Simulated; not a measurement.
# Several settings converged on Be (P-3m1, 2 atoms in the cell)

```
Be
1.0
    1.13928    -1.97328     0.00000
    1.13928     1.97328     0.00000
    0.00000     0.00000     3.56210
Be
2
Direct
  0.33333   0.66667   0.26404
  0.66667   0.33333   0.75000
```

Base method: PBE (plane waves, PAW).

Base settings: basis.ecutwfc = 420 eV; kpoints.mp_grid.grid = 16 16 9; hamiltonian.xc = pbe; hamiltonian.pseudopotentials = {kind: paw} (the program's default PAW files); scf.occupations.method = fermi_dirac; scf.occupations.width = 0.1 eV.

**The width of Gaussian smearing**

In this ladder: kpoints.mp_grid.grid = 26 26 15; scf.occupations.method = gaussian.

Narrow widths need finer meshes than wide ones, so the last steps can hold mesh noise.

```csv
scf.occupations.width,free energy less the last step's (meV/atom),energy extrapolated to zero width less the last step's (meV/atom)
1 eV,-18.65,5.41
0.5 eV,-3.33,0.80
0.3 eV,-0.91,0.22
0.2 eV,-0.33,0.04
0.1 eV,-0.07,-0.02
0.05 eV,0.00,0.00
```

Widest scf.occupations.width that holds the free energy within 0.5 meV/atom of the last step, with all finer ones: 0.2 eV; the step before is off by 0.91 meV/atom.

Widest scf.occupations.width that holds the energy extrapolated to zero width within 1 meV/atom of the last step, with all finer ones: 0.5 eV; the step before is off by 5.4 meV/atom.

The extrapolation to zero width removes most of the smearing's effect on the energy.

**The width of cold smearing**

In this ladder: kpoints.mp_grid.grid = 26 26 15; scf.occupations.method = cold.

Narrow widths need finer meshes than wide ones, so the last steps can hold mesh noise.

| scf.occupations.width | free energy less the last step's (meV/atom) |
|---|---|
| 1 eV | 8.81 |
| 0.5 eV | 1.53 |
| 0.3 eV | 0.33 |
| 0.2 eV | 0.07 |
| 0.1 eV | -0.03 |
| 0.05 eV | 0.00 |

Widest scf.occupations.width that holds the free energy within 2 meV/atom of the last step, with all finer ones: 0.5 eV; the step before is off by 8.8 meV/atom.

On the base run: the starting cell has typed, rounded lattice constants, without a prior relaxation at this level. Its lattice was rescaled by up to half a per cent. One atom was moved a little off its site on purpose.

Keys are those of the program.
